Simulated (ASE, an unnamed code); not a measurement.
**(16,0) 1T-SnS2 nanotube (479 atoms): support functions against a reference**

Wanted: errors and times of a linear-scaling basis for (16,0) 1T-SnS2 nanotube (479 atoms). A setting counts as converged where the r.m.s. difference of forces stays under 1 % of the r.m.s. force.

Main program and level: unnamed code; Kohn-Sham DFT, PBE+D3(BJ), PAW (set soft_2), plane waves.

## Step 1: The structure

The cell holds 479 atoms: 160 Sn and 319 S. Cell: a = 33.549 Å, b = 33.549 Å, c = 31.610 Å, α = 90.0°, β = 90.0°, γ = 90.0°. It derives from SnS2 (1T-SnS2). 1T-SnS2 sheet (a = 3.65 Å) rolled into a (16,0) tube of diameter 18.59 Å, 5 periods, 12 Å of vacuum, one S removed; every coordinate displaced by a Gaussian of 0.07 Å. Vacuum lies along a and b. The structure repeats along c.

Before any run, some limits are plain. Beside vacuum, support functions can miss their usual error bounds without a warning. Only the Γ point is sampled, in a cell whose periodic width is 32 Å.

## Step 2: Plane-wave single point

This run is the reference for what follows, at a cutoff of 420 eV.

input.yaml reads:

```yaml
crystal:
  lattice:
    - [33.5493, 0.0, 0.0]
    - [0.0, 33.5493, 0.0]
    - [0.0, 0.0, 31.60993]
  atoms:
    - { symbol: Sn, position: [0.77915, 0.49995, 0.99984] }
    - { symbol: S, position: [0.82075, 0.50028, 0.06623] }
    - { symbol: S, position: [0.72655, 0.54394, 0.03335] }
    - { symbol: Sn, position: [0.75154, 0.60738, 0.99884] }
    - { symbol: S, position: [0.79736, 0.61998, 0.07101] }
    - { symbol: S, position: [0.69332, 0.63452, 0.0295] }
    - { symbol: Sn, position: [0.77196, 0.5551, 0.09806] }
    - { symbol: S, position: [0.81534, 0.56329, 0.1618] }
    - { symbol: S, position: [0.71659, 0.5888, 0.13616] }
    - { symbol: Sn, position: [0.6947, 0.69697, 0.00113] }
    - { symbol: S, position: [0.72829, 0.72514, 0.0663] }
    - { symbol: S, position: [0.62906, 0.69492, 0.03465] }
    - { symbol: Sn, position: [0.72631, 0.65513, 0.09728] }
    - { symbol: S, position: [0.76706, 0.67759, 0.16831] }
    - { symbol: S, position: [0.66814, 0.66442, 0.13722] }
    - { symbol: Sn, position: [0.60666, 0.75667, 0.99843] }
    - { symbol: S, position: [0.62387, 0.80033, 0.0674] }
    - { symbol: S, position: [0.54344, 0.72783, 0.03129] }
    - { symbol: Sn, position: [0.65301, 0.73189, 0.10241] }
    - { symbol: S, position: [0.68341, 0.76558, 0.17212] }
    - { symbol: S, position: [0.58687, 0.71219, 0.13356] }
    - { symbol: Sn, position: [0.49984, 0.78027, 0.99962] }
    - { symbol: S, position: [0.50303, 0.82098, 0.06723] }
    - { symbol: S, position: [0.45566, 0.72739, 0.03469] }
    - { symbol: Sn, position: [0.5521, 0.77122, 0.10276] }
    - { symbol: S, position: [0.56381, 0.81217, 0.1689] }
    - { symbol: S, position: [0.50201, 0.73474, 0.13634] }
    - { symbol: Sn, position: [0.39536, 0.75948, 0.00261] }
    - { symbol: S, position: [0.377, 0.7983, 0.06654] }
    - { symbol: S, position: [0.36893, 0.69522, 0.03676] }
    - { symbol: Sn, position: [0.44522, 0.77203, 0.10256] }
    - { symbol: S, position: [0.43601, 0.81813, 0.16807] }
    [... 441 atom lines left out ...]
    - { symbol: Sn, position: [0.72917, 0.34664, 0.90031] }
    - { symbol: S, position: [0.7654, 0.32236, 0.96618] }
    - { symbol: S, position: [0.71544, 0.41374, 0.93323] }
    - { symbol: Sn, position: [0.77492, 0.44925, 0.89789] }
    - { symbol: S, position: [0.81478, 0.43653, 0.96561] }
    - { symbol: S, position: [0.72847, 0.49973, 0.93368] }
kpoints:
  mp_grid: { grid: [1, 1, 1] }
hamiltonian:
  xc: pbe
  dispersion: d3bj
scf:
  occupations: { method: fermi_dirac, width: 0.05 }
output:
  forces: true
  populations: true
  dos:
    method: { smearing: { sigma: 0.15 } }
    de: 0.1
    projected: { site_lists: { S: [S], Sn: [Sn] } }
  eigenvalues: true
```

Command:

```sh
$ dft run input.yaml --threads 32 --pin off --max-ram 143360MiB --backend cuda --events-out ev --progress --plain --runs-dir out
```

Numbers of over 12 decimals in the logs are rounded to 6 here.

What it wrote:

```text
Engine: dft, aarch64-unknown-linux-gnu
Pseudopotentials: kind: paw
Pseudopotential: Sn, paw, valence charge 14, recommended cutoff 420 eV (normal), Sn.paw
Pseudopotential: S, paw, valence charge 6, recommended cutoff 420 eV (normal), S.paw
[... 5 lines on functional and potentials left out ...]
device memory: the entry about to start is reckoned to put 180.9 GiB on a device that reports 182.5 GiB free
GPU FFT provider: cuFFT
GPU libraries: cuBLAS 13.8.1, cuFFT 12.4.0, cuSOLVER 12.3.2
GPU matrix products: emulated (plane waves: as basis.precision tells), large ones in fixed point in workspaces of 1.00 GiB
Crystal: 479 atoms, lattice volume = 35578.732 Å³
Basis set: ecut = 420 eV, 694997 PW (Γ), exchange–correlation on 450×450×432 points (8 copies of the dense FFT grid, shifted against one another)
Bands: 2556, of which v1, the nominal top of the filled ones, is band 2077 counted from 1 (2076 counted from 0)
Symmetry: 1 space group operations
Space group: P1 (ITA 1), of the structure as read, at distance tolerance 3.3e-4 Å
k-points: 1
[... 5 lines on functional and potentials left out ...]
Initial density: superposition of atomic densities (neutral atoms: chi_scale 0, normalization atom), corrected by the library's trained network
Initial wavefunctions: pseudopotential atomic-orbital guess
GPU buffer pool allocated for 10935000 grid points (all kernels)
GPU transforms: local potential and band sums: pruned to the plane-wave sphere, on 225×225×216
GPU projectors: on the FFT box's points about the atoms, with room for 3442604 of them (16 bands a pass); a geometry past the room, sums that fail their trial, or a want of GPU memory keeps the tables, and a block in half precision can take them where they are the faster
Functional: x = pbe(κ = 0.804, μ = 0.219515), c = pbe(β = 0.066725)
SCF iter   1: F=—  HF=-1251835.893231 eV  |F-HF|=—  |Δ(HF+E_count)|=         —  Δρ=1.87e-3  dr2=4.39e0  ethr=1.77e-3  ⟨swp⟩=8.0  Hψ=11846  notcnv=0  defer=235
preconditioner: auto → Resta (q_TF=auto, 1.907 Å⁻¹)  ε∞=1.7  [insulator: Δε(μ)=0.487 eV  Ē_g=15.420 eV  σ=0.050 eV  W_gap=0.98  n_scr=4150 (ndim 8)  ℏωp=12.7 eV  f_vac=0.668  D(μ)=1.18/eV (n_scr^D=0)  ε∞_Penn≈1.7  vacuum switching on, ρ_ref=1.7e-2 e/Å³]
SCF iter   2: F=—  HF=-1251836.524930 eV  |F-HF|=—  |Δ(HF+E_count)|=   6.32e-1  Δρ=2.23e-3  dr2=1.81e1  ethr=1.06e-4  ⟨swp⟩=3.0  Hψ=4964  notcnv=0  defer=339
preconditioner: auto → LDOS  [metal: Δε(μ)=0.030 eV  Ē_g=9.254 eV  σ=0.050 eV  W_gap=0.15  n_scr=4150 (ndim 8)  ℏωp=9.9 eV  f_vac=0.668  D(μ)=44.79/eV (n_scr^D=72)  β→1.0]
SCF iter   3: F=—  HF=-1251835.583984 eV  |F-HF|=—  |Δ(HF+E_count)|=   9.41e-1  Δρ=8.32e-4  dr2=1.61e0  ethr=1.06e-4  ⟨swp⟩=5.0  Hψ=7518  notcnv=0  defer=324
SCF iter   4: F=—  HF=-1251835.409692 eV  |F-HF|=—  |Δ(HF+E_count)|=   1.74e-1  Δρ=5.09e-4  dr2=6.34e-1  ethr=3.88e-5  ⟨swp⟩=4.0  Hψ=3197  notcnv=0  defer=324
SCF iter   5: F=—  HF=-1251835.320883 eV  |F-HF|=—  |Δ(HF+E_count)|=   8.88e-2  Δρ=2.10e-4  dr2=1.34e-1  ethr=1.53e-5  ⟨swp⟩=2.0  Hψ=3193  notcnv=0  defer=324
SCF iter   6: F=—  HF=-1251835.318384 eV  |F-HF|=—  |Δ(HF+E_count)|=   2.50e-3  Δρ=1.11e-4  dr2=3.91e-2  ethr=3.23e-6  ⟨swp⟩=2.0  Hψ=2480  notcnv=0  defer=324
SCF iter   7: F=—  HF=-1251835.307189 eV  |F-HF|=—  |Δ(HF+E_count)|=   1.12e-2  Δρ=5.79e-5  dr2=8.08e-3  ethr=9.40e-7  ⟨swp⟩=2.0  Hψ=3424  notcnv=0  defer=324
SCF iter   8: F=—  HF=-1251835.306154 eV  |F-HF|=—  |Δ(HF+E_count)|=   1.03e-3  Δρ=2.75e-5  dr2=1.49e-3  ethr=1.94e-7  ⟨swp⟩=2.0  Hψ=3425  notcnv=0  defer=324
SCF iter   9: F=—  HF=-1251835.305964 eV  |F-HF|=—  |Δ(HF+E_count)|=   1.91e-4  Δρ=1.46e-5  dr2=4.69e-4  ethr=3.59e-8  ⟨swp⟩=3.0  Hψ=3217  notcnv=0  defer=324
SCF iter  10: F=—  HF=-1251835.324202 eV  |F-HF|=—  |Δ(HF+E_count)|=   1.82e-2  Δρ=7.73e-6  dr2=1.79e-4  ethr=1.13e-8  ⟨swp⟩=2.0  Hψ=3026  notcnv=0  defer=324
SCF iter  11: F=—  HF=-1251835.324183 eV  |F-HF|=—  |Δ(HF+E_count)|=   1.84e-5  Δρ=5.35e-6  dr2=6.58e-5  ethr=4.31e-9  ⟨swp⟩=2.0  Hψ=3230  notcnv=0  defer=324
SCF iter  12: F=—  HF=-1251835.324499 eV  |F-HF|=—  |Δ(HF+E_count)|=   3.15e-4  Δρ=3.25e-6  dr2=1.91e-5  ethr=1.58e-9  ⟨swp⟩=2.0  Hψ=3501  notcnv=0  defer=324
SCF iter  13: F=—  HF=-1251835.324496 eV  |F-HF|=—  |Δ(HF+E_count)|=   2.44e-6  Δρ=1.71e-6  dr2=4.29e-6  ethr=4.60e-10  ⟨swp⟩=2.0  Hψ=3506  notcnv=0  defer=324
SCF iter  14: F=—  HF=-1251835.324496 eV  |F-HF|=—  |Δ(HF+E_count)|=   2.59e-7  Δρ=1.01e-6  dr2=1.47e-6  ethr=1.03e-10  ⟨swp⟩=2.0  Hψ=3509  notcnv=0  defer=324
SCF iter  15: F=—  HF=-1251835.324496 eV  |F-HF|=—  |Δ(HF+E_count)|=   1.81e-7  Δρ=5.72e-7  dr2=5.74e-7  ethr=3.55e-11  ⟨swp⟩=2.0  Hψ=3191  notcnv=0  defer=324
SCF iter  16: F=—  HF=-1251835.324496 eV  |F-HF|=—  |Δ(HF+E_count)|=   1.08e-7  Δρ=2.99e-7  dr2=1.77e-7  ethr=1.38e-11  ⟨swp⟩=2.0  Hψ=3194  notcnv=0  defer=324
SCF iter  17: F=-1251835.324496 eV  HF=-1251835.324496 eV  |F-HF|=1.40e-8  |Δ(HF+E_count)|=   2.49e-8  Δρ=1.66e-7  dr2=4.23e-8  ethr=2.41e-12  ⟨swp⟩=31.0  Hψ=13780  notcnv=0
SCF 1 converged in 17 iterations: F = -1251835.324496 eV  dr2 = 4.23e-8
  greatest PAW one-centre occupation: 0.993 electrons in one spin orbital (limit 2), on the Sn atom at site 338 (counted from 0), in its partial waves of l = 2
SCF converged after 17 iterations
Free energy (F): -1251835.324496 eV
Harris-Foulkes:  -1251835.324496 eV  (|F-HF|=1.40e-8)
Internal energy: -1251835.225765 eV  (E = F + TS)
E sigma→0 (E₀):  -1251835.275131 eV
Entropy (-TS):   -0.098731 eV (-0.206 meV/atom)
Fermi energy:    -1.504690 eV
--- Per-component energies (eV) ---
  E_band       = -56538.349161
  E_kinetic    = 64235.608450
  E_local      = -2590784.094751  (includes V_loc(G=0)·N_el)
  E_nonlocal   = 4319.334480
  E_hartree    = 1284324.852017
  E_xc         = -91939.136971
  E_vxc        = -43013.953631  (∫ρ·V_xc dr)
  E_paw        = -854297.984142  (= ΣΔE_a)
  E_vpaw       = -59944.914240  (= ΣTr[D̂ρ^β])
  E_aug_tail   = 0.000451  (compensation charges beyond the density's cutoff)
  E_ewald      = 932420.856552
  E_disp       = -114.661851  (pairwise vdW)
  E_smearing   = -0.098731  (= −TS)
  E_closure    = 0.000000  (closes the sum)
  Σ components = -1251835.324496   (vs F -1251835.324496, Δ=0.00e0)
--- Forces (eV/Å), atoms counted from 1 ---
[... 479 lines of forces left out ...]
  max |Σ_I F_I| component: 1.49e-4 eV/Å
--- Band table (eV) ---
[... left out ...]
--- Löwdin populations: 479 sites ---
  site symbol       q [e]
[... 479 lines, one an atom, left out ...]
  spilling = 0.006229 (of n_electrons = 4154.000000)
```

The job ended after 54 s (1 × NVIDIA GB200 with 32 threads of Arm Neoverse V2, shared host; peak memory 17 GiB; 2.5 min of CPU time).

That memory is the host's; the program planned up to 181 GiB on the GPU. Forces of this run were stored rounded, and per-atom blocks of the log weren't kept.

The run gave:

| Quantity | Value |
| --- | --- |
| free energy | -1251835.3245 eV |
| free energy per atom | -2613.4349 eV/atom |
| SCF cycles | 17 |
| r.m.s. force component | 0.9018 eV/Å |
| longest force | 4.507 eV/Å |
| Fermi energy | -1.505 eV |
| spacing of highest filled and lowest empty level | 0.2831 eV |
| levels partly filled by over 2 per cent | 4 |
| spilling of the projection | 0.006229 |

Neighbours are counted within 3.23 Å (S-Sn).

Length of the force by element and coordination:

| element | coordination | atoms | mean length of the force (eV/Å) | spread | least | most |
| --- | --- | --- | --- | --- | --- | --- |
| S | all | 319 | 1.10 | 0.699 | 0.0544 | 4.51 |
| Sn | all | 160 | 1.75 | 0.917 | 0.282 | 4.38 |
| Sn | 5 | 3 | 2.58 | 1.20 | 1.62 | 4.27 |
| Sn | 6 | 157 | 1.74 | 0.903 | 0.282 | 4.38 |

Löwdin charges by element and coordination (they lack the spilled electrons, 0.054 e an atom on average):

| element | coordination | atoms | mean charge (e) | spread | least | most |
| --- | --- | --- | --- | --- | --- | --- |
| S | all | 319 | -0.322 | 0.027 | -0.398 | -0.239 |
| Sn | all | 160 | 0.804 | 0.0241 | 0.674 | 0.848 |
| Sn | 5 | 3 | 0.687 | 0.0132 | 0.674 | 0.705 |
| Sn | 6 | 157 | 0.806 | 0.0179 | 0.758 | 0.848 |

States in the cell by windows of 1 eV, zero at the Fermi level; some projections on atomic orbitals stand beside the total:

| from (eV) | to (eV) | total | S p | Sn p | Sn s | S s |
| --- | --- | --- | --- | --- | --- | --- |
| -10 | -9 | 0.0 | 0.0 | 0.0 | 0.0 | 0.0 |
| -9 | -8 | 64.1 | 25.8 | 0.8 | 31.9 | 5.0 |
| -8 | -7 | 138.3 | 52.8 | 2.0 | 63.3 | 18.8 |
| -7 | -6 | 114.8 | 45.6 | 1.6 | 37.6 | 29.1 |
| -6 | -5 | 163.3 | 100.3 | 46.7 | 4.6 | 9.0 |
| -5 | -4 | 214.0 | 143.6 | 53.7 | 2.5 | 10.7 |
| -4 | -3 | 350.1 | 258.8 | 69.3 | 4.0 | 13.0 |
| -3 | -2 | 326.5 | 284.4 | 29.3 | 2.3 | 5.2 |
| -2 | -1 | 474.1 | 450.5 | 10.4 | 1.9 | 3.6 |
| -1 | 0 | 70.6 | 63.4 | 3.9 | 1.1 | 0.5 |
| 0 | 1 | 105.6 | 58.3 | 5.9 | 34.8 | 1.4 |
| 1 | 2 | 207.3 | 112.8 | 14.6 | 68.2 | 3.5 |
| 2 | 3 | 9.1 | 3.4 | 2.4 | 2.1 | 0.6 |
| 3 | 4 | 162.0 | 32.2 | 89.5 | 2.4 | 16.5 |

Between -23 and -10 eV lie 2238 more states.

Not all projections were asked for or kept, so they needn't add up to the total.

The levels nearest the highest filled one (over half full), pooled over k-points and spins:

| level less the highest filled one (eV) | occupation |
| --- | --- |
| -0.233 | 2.00 |
| -0.223 | 2.00 |
| -0.172 | 2.00 |
| -0.0771 | 1.98 |
| -0.0127 | 1.91 |
| 0 | 1.89 |
| 0.283 | 0.114 |
| 0.308 | 0.071 |
| 0.376 | 0.019 |
| 0.419 | 0.008 |
| 0.440 | 0.005 |
| 0.482 | 0.002 |

Mean Löwdin charges: S -0.32, Sn +0.80 e (they miss 0.62 % of the electrons, so they add up to more than the cell's charge). Within 0.4 eV of the Fermi level the largest share is S p (69 % of the projected weight).

## Step 3: Local order

These statistics describe the geometry on which the runs were made.

Normalised to the volume that the atoms fill. g(r), total and by pair (bins of 0.1 Å):

| r (Å) | total | S-S | S-Sn | Sn-Sn |
| --- | --- | --- | --- | --- |
| 2.15 | 0.00 | 0.00 | 0.00 | 0.00 |
| 2.25 | 0.41 | 0.00 | 0.92 | 0.00 |
| 2.35 | 1.13 | 0.00 | 2.54 | 0.00 |
| 2.45 | 4.19 | 0.00 | 9.42 | 0.00 |
| 2.55 | 5.38 | 0.00 | 12.10 | 0.00 |
| 2.65 | 3.99 | 0.00 | 8.97 | 0.00 |
| 2.75 | 2.43 | 0.07 | 5.38 | 0.00 |
| 2.85 | 0.46 | 0.20 | 0.83 | 0.00 |
| 2.95 | 0.66 | 1.40 | 0.10 | 0.00 |
| 3.05 | 0.73 | 1.64 | 0.00 | 0.00 |
| 3.15 | 0.57 | 1.29 | 0.00 | 0.00 |
| 3.25 | 0.16 | 0.37 | 0.00 | 0.00 |
| 3.35 | 0.43 | 0.96 | 0.00 | 0.00 |
| 3.45 | 1.70 | 3.40 | 0.00 | 1.75 |
| 3.55 | 3.85 | 5.69 | 0.00 | 11.90 |
| 3.65 | 4.37 | 5.58 | 0.00 | 17.00 |
| 3.75 | 2.51 | 3.85 | 0.00 | 7.18 |
| 3.85 | 1.44 | 2.75 | 0.00 | 2.03 |
| 3.95 | 0.50 | 0.97 | 0.12 | 0.14 |
| 4.05 | 0.46 | 0.39 | 0.66 | 0.00 |
| 4.15 | 1.16 | 0.90 | 1.70 | 0.00 |
| 4.25 | 1.20 | 0.83 | 1.86 | 0.00 |
| 4.35 | 0.91 | 0.35 | 1.68 | 0.00 |
| 4.45 | 0.85 | 0.03 | 1.88 | 0.00 |
| 4.55 | 0.88 | 0.01 | 1.97 | 0.00 |
| 4.65 | 0.86 | 0.00 | 1.94 | 0.00 |
| 4.75 | 0.56 | 0.00 | 1.25 | 0.00 |
| 4.85 | 0.20 | 0.08 | 0.38 | 0.00 |
| 4.95 | 0.27 | 0.58 | 0.03 | 0.00 |
| 5.05 | 0.76 | 1.59 | 0.13 | 0.00 |
| 5.15 | 1.04 | 1.78 | 0.56 | 0.00 |
| 5.25 | 0.95 | 0.88 | 1.26 | 0.00 |
| 5.35 | 0.62 | 0.39 | 1.01 | 0.00 |
| 5.45 | 0.85 | 0.97 | 0.95 | 0.00 |
| 5.55 | 1.06 | 0.99 | 1.38 | 0.00 |
| 5.65 | 1.15 | 0.59 | 1.99 | 0.00 |
| 5.75 | 1.07 | 0.18 | 2.22 | 0.00 |
| 5.85 | 1.10 | 0.20 | 2.28 | 0.00 |
| 5.95 | 1.13 | 0.49 | 2.04 | 0.06 |
| 6.05 | 1.04 | 0.97 | 1.28 | 0.39 |
| 6.15 | 1.50 | 1.90 | 0.85 | 2.48 |
| 6.25 | 2.01 | 3.05 | 0.25 | 4.92 |
| 6.35 | 1.63 | 2.58 | 0.05 | 4.17 |
| 6.45 | 0.51 | 0.82 | 0.00 | 1.33 |

Bonds by pair of elements; cutoffs follow the first minimum of g(r), held within bounds set by covalent radii, and pairs that aren't listed don't count as bonded:

| pair A-B | cutoff (Å) | bonds | mean length (Å) | spread (Å) | shortest (Å) | B about A | A about B |
| --- | --- | --- | --- | --- | --- | --- | --- |
| S-Sn | 3.23 | 957 | 2.58 | 0.124 | 2.22 | 3 | 5.98 |

How many atoms have how many bonded neighbours:

| element | mean | 3 | 5 | 6 |
| --- | --- | --- | --- | --- |
| S | 3 | 319 | 0 | 0 |
| Sn | 5.98 | 0 | 3 | 157 |

Bond angles (no mean is given where the spread exceeds 20°):

| angle | count | mean (°) | spread (°) |
| --- | --- | --- | --- |
| S-Sn-S | 2385 | - | - |
| Sn-S-Sn | 957 | 90.2 | 4.3 |

Bond length by coordination (bonds to H left out):

| element | coordination | atoms | mean bond length (Å) |
| --- | --- | --- | --- |
| Sn | 5 | 3 | 2.53 |
| Sn | 6 | 157 | 2.58 |

For some of the pairs, g(r) has its first main peak near 2.54 Å (S-Sn) and 3.63 Å (Sn-Sn). With the cutoffs above, all S atoms have 3 and 98 % of Sn atoms have 6 bonded neighbours. Bonds at Sn atoms with 5 neighbours average 2.53 Å, against 2.58 Å at those with 6.

(Part 1 of 2 ends here.)

[Logs are printed without paths, hosts, clocks, repeated set-up lines and the standing remarks that a program may print on its own settings, such as how far it seeks lower states.]

[Hosts, paths, dates, database ids (printed as entryN), source tags and the programs' standing remarks are cut or masked in the printed files.]
